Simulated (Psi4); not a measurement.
HNa (SMILES [NaH]), singlet, geometry from GFN2-xTB (such geometries of metal compounds can be far from the true shape). Base run: R2SCAN/def2-SVP run with Psi4.

Here is a job for Psi4.
```
memory 2 GB

molecule mol {
0 1
  Na   -0.000000   -0.000000   -0.130348
  H     0.000000    0.000000    1.433828
}

set basis def2-svp
set reference rks

energy('r2scan')
print_variables()
```

The base run was repeated with changes; each row names its change, and settings that it needs were set with it.

| change | basis functions | E (Eh) | dipole (D) |
|---|---|---|---|
| base | 20 | -162.73783 | 5.71 |
| basis = 6-31G | 15 | -162.78405 | 5.67 |
| basis = 6-31G* | 21 | -162.78514 | 5.63 |
| basis = aug-pcseg-1 | 23 | -162.79036 | 5.73 |
| basis = 6-31G** | 24 | -162.78568 | 5.61 |
| basis = 6-311G** | [?] | [?] | 5.64 |
| basis = pcseg-2 | [?] | [?] | 5.63 |
| basis = def2-TZVP | 38 | -162.79891 | 5.64 |
| basis = def2-TZVPD | 44 | -162.79922 | 5.61 |
| basis = def2-TZVPP | 46 | -162.79927 | 5.64 |
| basis = cc-pVTZ | 48 | -162.80378 | 5.64 |
| basis = aug-cc-pVTZ | [?] | [?] | [?] |
| basis = def2-QZVPP | [?] | [?] | 5.61 |

Problem. Fill in the missing entries.

Solution. 
- basis = 6-311G**, basis functions: 32
- basis = 6-311G**, E (Eh): -162.79080
- basis = pcseg-2, basis functions: 33
- basis = pcseg-2, E (Eh): -162.80360
- basis = aug-cc-pVTZ, basis functions: 73
- basis = aug-cc-pVTZ, E (Eh): -162.80395
- basis = aug-cc-pVTZ, dipole (D): 5.65
- basis = def2-QZVPP, basis functions: 88
- basis = def2-QZVPP, E (Eh): -162.80677

Totals compare only among sets that treat the same electrons; sets with core potentials leave the core out.
